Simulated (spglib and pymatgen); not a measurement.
SrGd$_{2}$Al$_{2}$O$_{7}$ structure problem

Space group I4/mmm (No. 139); a = b = 3.7442 Å, c = 19.8580 Å, α = β = γ = 90.00°

| atom | site | symmetry | x | y | z |
|---|---|---|---|---|---|
| Sr | 2b | 4/mmm | 0.0000 | 0.0000 | 0.5000 |
| Gd | 4e | 4mm | 0.0000 | 0.0000 | 0.3183 |
| Al | 4e | 4mm | 0.0000 | 0.0000 | 0.0951 |
| O | 8g | 2mm. | 0.0000 | 0.5000 | 0.1045 |
| O | 4e | 4mm | 0.0000 | 0.0000 | 0.2038 |
| O | 2a | 4/mmm | 0.0000 | 0.0000 | 0.0000 |

Problem. Treat the ions as point charges Sr +2, Gd +3, Al +3, O -2: what are the Madelung potentials and the lattice sum per formula unit?

Solution. Ewald energy -381.73 eV per SrGd2Al2O7 (-36831 kJ/mol). Potentials: Sr (2b) -21.39 V, Gd (4e) -28.43 V, Al (4e) -38.81 V, O (8g) 23.22 V, O (4e) 22.32 V, O (2a) 21.09 V (zero of potential: the cell average). This is the point-charge term alone, without repulsion, polarisation or covalency.

Coordinates from mp-545404 of the Materials Project (computed, not measured). By spglib and pymatgen, symprec 0.01 Å.
